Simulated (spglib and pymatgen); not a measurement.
Space group P6₃/mcm (No. 193); a = 7.306 Å, b = 7.306 Å, c = 4.910 Å, α = 90.00°, β = 90.00°, γ = 120.00°

```
atom  site  symmetry       x       y       z
----  ----  --------  ------  ------  ------
V       4d       3.2  0.3333  0.6667  0.0000
V       6g       m2m  0.2437  0.2437  0.2500
Ge      6g       m2m  0.6005  0.6005  0.2500
B       2b      -3.m  0.0000  0.0000  0.0000
```

In the conventional cell, repeated periodically, the V atom at (0.2437, 0.2437, 0.2500) of the first cell is removed; no atom relaxes.

Question: Which space group has the crystal after this change?

Answer: Orthorhombic, point group mm2 (order 4, from 24), Pearson symbol oS34. (No energy is implied.) Sites in one of the equivalent settings:

Space group Amm2 (No. 38); a = 4.910 Å, b = 12.655 Å, c = 7.306 Å, α = 90.00°, β = 90.00°, γ = 90.00°

| atom | site | symmetry | x | y | z |
|---|---|---|---|---|---|
| V | 8f | 1 | 0.2500 | 0.3333 | 0.0000 |
| V | 4d | m.. | 0.0000 | 0.3781 | 0.3781 |
| V | 4e | m.. | 0.5000 | 0.1219 | 0.1219 |
| V | 2b | mm2 | 0.5000 | 0.5000 | 0.2563 |
| Ge | 4d | m.. | 0.0000 | 0.1998 | 0.1998 |
| Ge | 4e | m.. | 0.5000 | 0.3002 | 0.3002 |
| Ge | 2b | mm2 | 0.5000 | 0.5000 | 0.8995 |
| Ge | 2a | mm2 | 0.0000 | 0.0000 | 0.6005 |
| B | 4c | .m. | 0.2500 | 0.0000 | 0.0000 |

Structure: Materials Project mp-1106398, relaxed with DFT. (spglib and pymatgen; tolerance 0.01 Å.)
